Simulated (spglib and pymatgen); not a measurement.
```yaml
crystal:
  lattice:
    - [6.93418, 0.00000, 0.00000]
    - [0.00000, 4.44263, 0.00000]
    - [0.00000, 0.00000, 7.72135]
  atoms:
    - { symbol: Tb, position: [0.53267, 0.25000, 0.17986] }
    - { symbol: Tb, position: [0.46733, 0.75000, 0.82014] }
    - { symbol: Tb, position: [0.96733, 0.75000, 0.67986] }
    - { symbol: Tb, position: [0.03267, 0.25000, 0.32014] }
    - { symbol: Al, position: [0.64289, 0.25000, 0.56340] }
    - { symbol: Al, position: [0.35711, 0.75000, 0.43660] }
    - { symbol: Al, position: [0.85711, 0.75000, 0.06340] }
    - { symbol: Al, position: [0.14289, 0.25000, 0.93660] }
    - { symbol: Pd, position: [0.72579, 0.75000, 0.38294] }
    - { symbol: Pd, position: [0.27421, 0.25000, 0.61706] }
    - { symbol: Pd, position: [0.77421, 0.25000, 0.88294] }
    - { symbol: Pd, position: [0.22579, 0.75000, 0.11706] }
```

Question: Convert this structure to an XYZ file.

Answer: 
```xyz
12
Lattice="6.9342 0.0000 0.0000 0.0000 4.4426 0.0000 0.0000 0.0000 7.7214" Properties=species:S:1:pos:R:3 pbc="T T T"
Tb     3.6936     1.1107     1.3888
Tb     3.2406     3.3320     6.3326
Tb     6.7076     3.3320     5.2494
Tb     0.2265     1.1107     2.4719
Al     4.4579     1.1107     4.3502
Al     2.4763     3.3320     3.3711
Al     5.9434     3.3320     0.4895
Al     0.9908     1.1107     7.2318
Pd     5.0328     3.3320     2.9568
Pd     1.9014     1.1107     4.7645
Pd     5.3685     1.1107     6.8175
Pd     1.5657     3.3320     0.9039
```

Coordinates from mp-12722 of the Materials Project (computed, not measured). Worked out with spglib and pymatgen to 0.01 Å.
